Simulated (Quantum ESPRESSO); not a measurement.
# Quadrupole interaction in Cs2NaScBr6

```
Cs2NaScBr6
1.0
    0.00000     5.63750     5.63750
    5.63750     0.00000     5.63750
    5.63750     5.63750     0.00000
Cs Na Sc Br
2 1 1 6
Direct
  0.75000   0.75000   0.75000
  0.25000   0.25000   0.25000
  0.50000   0.50000   0.50000
  0.00000   0.00000   0.00000
  0.76317   0.23683   0.23683
  0.23683   0.76317   0.76317
  0.23683   0.76317   0.23683
  0.76317   0.23683   0.76317
  0.23683   0.23683   0.76317
  0.76317   0.76317   0.23683
```
The geometry is a computed Materials Project entry, not a measured one. It is Cs2NaScBr6 in Fm-3m; whether this form has been observed was not checked. Stability against distortions was not tested. The run has no spin polarisation.

Computed: field gradients by a PBE PAW density (pw.x of a modified build of Quantum ESPRESSO, JTH datasets) with the all-electron reconstruction of Petrilli and co-workers, 30 Ha, k-mesh 4×4×4 through Γ.

| site | site symmetry | Vzz (10²¹ V/m²) | η_Q | ∣C_Q∣ (MHz) |
|---|---|---|---|---|
| Cs (atoms 1, 2) | -43m | 0 | – | 0 (¹³³Cs) |
| Na (atom 3) | m-3m | 0 | – | 0 (²³Na) |
| Sc (atom 4) | m-3m | 0 | – | 0 (⁴⁵Sc) |
| Br (atoms 5, 6, 7, 8, 9, 10) | 4mm | 13.93 | 0.00 | 105 (⁷⁹Br) |

Quadrupole moments taken as inputs (sizes, barn, from the tables of PySCF and pymatgen): ¹³³Cs 0.00343, ²³Na 0.104, ⁴⁵Sc 0.22, ⁷⁹Br 0.313.

Principal values are ordered |Vxx| ≤ |Vyy| ≤ |Vzz|, η = (Vxx − Vyy)/Vzz, and C_Q = eQVzz/h is given by its size. Cores are frozen. Against all-electron runs on small test molecules, this scheme's |Vzz| missed by −5 % on Br.
